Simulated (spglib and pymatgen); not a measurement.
## ReRu$_{3}$ in P6₃/mmc

Space group P6₃/mmc (No. 194); a = b = 5.450 Å, c = 4.303 Å, α = β = 90.00°, γ = 120.00°

```json
[
 {"atom": "Re", "site": "2d", "symmetry": "-6m2", "x": "0.6667", "y": "0.3333", "z": "0.2500"},
 {"atom": "Ru", "site": "6h", "symmetry": "mm2", "x": "0.1676", "y": "0.3352", "z": "0.2500"}
]
```

### Question
How many optical modes are there at Γ, of which symmetry, and which show in IR and Raman spectra?

### Answer
Point group 6/mmm, 8 atoms in the primitive cell, 24 modes. Γ = A1g + A2g + 2B1g + E1g + 3E2g + 2A2u + B1u + B2u + 3E1u + E2u. Acoustic: A2u + E1u. IR active: A2u + 2E1u. Raman active: A1g + E1g + 3E2g. Silent: A2g + 2B1g + B1u + B2u + E2u. (Labels as in phonopy's character tables, standard setting.)

Coordinates from mp-862630 of the Materials Project (computed, not measured). By spglib and pymatgen, symprec 0.01 Å.
